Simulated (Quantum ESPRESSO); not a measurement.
NaLaO₂, space group I4₁/amd (No. 141):

```
LaNaO2
1.0
   -2.39558     2.39558     5.69294
    2.39558    -2.39558     5.69294
    2.39558     2.39558    -5.69294
Na La O
2 2 4
Direct
  0.50000   0.50000   0.00000
  0.25000   0.75000   0.50000
  0.00000   0.00000   0.00000
  0.75000   0.25000   0.50000
  0.21654   0.21654   0.00000
  0.96654   0.46654   0.50000
  0.53346   0.03346   0.50000
  0.78346   0.78346   0.00000
```
Geometry: a computed entry of the Materials Project; it was not checked against measured cells. It is NaLaO2 in I4₁/amd; whether this form has been observed was not checked. Stability against distortions was not tested. The run has no spin polarisation.

```tsv
site	Wyckoff letter	site symmetry
Na	b	-4m2
La	a	-4m2
O	e	2mm
```

Cores are frozen. Against all-electron runs on small test molecules, this scheme's |Vzz| missed by −2 to +6 % on O. Na had no test against all-electron runs.

Task: Where does symmetry force the field gradient to vanish or to be axial, and what does PBE PAW (JTH datasets; density from pw.x of a modified build of Quantum ESPRESSO, gradients reconstructed from it by a script) give?

Result: 
| site | by symmetry | Vzz (a.u.) | η_Q |
|---|---|---|---|
| Na | axial, η = 0 (an axis of order 3 or more) | 0.224 | 0.00 |
| La | axial, η = 0 (an axis of order 3 or more) | under 0.02 | – |
| O | η is free | -0.225 | 0.82 |
